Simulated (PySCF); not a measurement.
**Worked example: chemical shift, span and skew from a shielding tensor**

Si(F)2(Br)(Me) (CH3BrF2Si), SMILES C[Si](Br)(F)F. Atoms are numbered in the order given.

```xyz
8

C     -1.5816    -1.6114     0.0000
Si     0.0686    -0.8025     0.0000
F      0.9278    -1.2467     1.2872
F      0.9278    -1.2467    -1.2872
Br    -0.0686     1.3910     0.0000
H     -2.1525    -1.3168     0.8926
H     -2.1525    -1.3168    -0.8926
H     -1.4660    -2.7061     0.0000
```

Geometry optimised at PBE0-D3(BJ)/def2-SVP.

GIAO shieldings from PySCF with PBE/pcSseg-1, non-relativistic, no solvent. The symmetric part of the tensor of Si2 has the principal values 306.6, 307.2, 375.5 ppm. The same nucleus in TMS has σ = 335.4 ppm at this level (PySCF, at its B3LYP-D3(BJ)/def2-TZVP geometry). Without spin–orbit terms, shifts of atoms bonded to Cl or Br come out too high.

Q: Work out the isotropic shielding, the ²⁹Si shift against TMS, the span and the skew.

A: 
σ(iso) = (σ11 + σ22 + σ33)/3 = 329.8 ppm. δ = σ(ref) − σ(iso) = 335.4 − (329.8) = 5.6 ppm.
Span Ω = σ33 − σ11 = 68.9 ppm. Skew κ = 3(σ(iso) − σ22)/Ω = 0.98, an axial tensor. Tumbling in solution averages the tensor to δ; in a static solid the shielding alone would spread this spin-1/2 line over Ω.
